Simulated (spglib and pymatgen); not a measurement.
AgPtO₂: monoclinic, a = 6.3374 Å, b = 3.1392 Å, c = 6.4460 Å, α = 90.00°, β = 117.70°, γ = 90.00°.

**Question.** Compute d for (213) and (2 3 -2) and their interplanar angle.

**Answer.** d(213) = 1.214 Å, d(2 3 -2) = 0.977 Å, angle between normals 70.9°; both lie in the zone [-11 10 4].

**Question.** Give the spacings of the planes (-2 3 -1) and (133) and the angle between them.

**Answer.** d(-2 3 -1) = 0.941 Å, d(133) = 0.874 Å, angle between normals 57.3°; both lie in the zone [12 5 -9].

**Question.** Compute d for (313) and (1 3 -2) and their interplanar angle.

**Answer.** d(313) = 1.040 Å, d(1 3 -2) = 0.995 Å, angle between normals 79.8°; both lie in the zone [-11 9 8].

Coordinates from mp-997006 of the Materials Project (computed, not measured). Analysis: spglib and pymatgen, 0.01 Å.
